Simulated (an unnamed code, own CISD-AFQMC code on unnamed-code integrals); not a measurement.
Members of the series nitrenes, diatomics and small unsaturated species; each row names its spin state. All species are isolated molecules in the gas phase. One relaxed conformer stands for each flexible species; it need not be the lowest. Strings in code marks are SMILES.

Quantity: adiabatic spin-state energy, in kJ/mol. The DFT solution of `[BH]` and `[CH+]` is unstable or spin-contaminated; the geometry comes from it. HF references are unrestricted for open shells and restricted for singlets. The restricted reference of `[BH]`, `[CH+]` and `[SiH+]` is unstable towards unrestricted orbitals. AFQMC values (own CISD-AFQMC code on the unnamed code integrals) carry a statistical error of up to ±0.36 kJ/mol (one standard error) and the bias of the phaseless constraint.

Level 1: composite: frozen-core CCSD(T) with HF/cc-pVQZ and the correlation energy extrapolated as X^-3 from cc-pVTZ and cc-pVQZ, plus full CI minus CCSD(T) in cc-pVDZ // B3LYP-D3(BJ)/def2-TZVP (unnamed code)
Level 2: composite: frozen-core CCSD(T) with HF/cc-pV5Z and the correlation energy extrapolated as X^-3 from cc-pVQZ and cc-pV5Z, plus phaseless AFQMC minus CCSD(T) in cc-pVTZ // B3LYP-D3(BJ)/def2-TZVP (unnamed code)
Level 3: frozen-core full CI/cc-pVDZ // B3LYP-D3(BJ)/def2-TZVP (unnamed code)
Level 4: CAM-B3LYP/cc-pVTZ // B3LYP-D3(BJ)/def2-TZVP (unnamed code)

```
species                                        level 1  level 2  level 3  level 4
---------------------------------------------  -------  -------  -------  -------
`[BH]`: multiplicity 3 minus multiplicity 1      128.3    127.8    125.2    105.8
`[CH+]`: multiplicity 3 minus multiplicity 1     117.4    117.3    110.8     83.0
`[SiH+]`: multiplicity 3 minus multiplicity 1    218.7    217.8    211.8    208.6
```
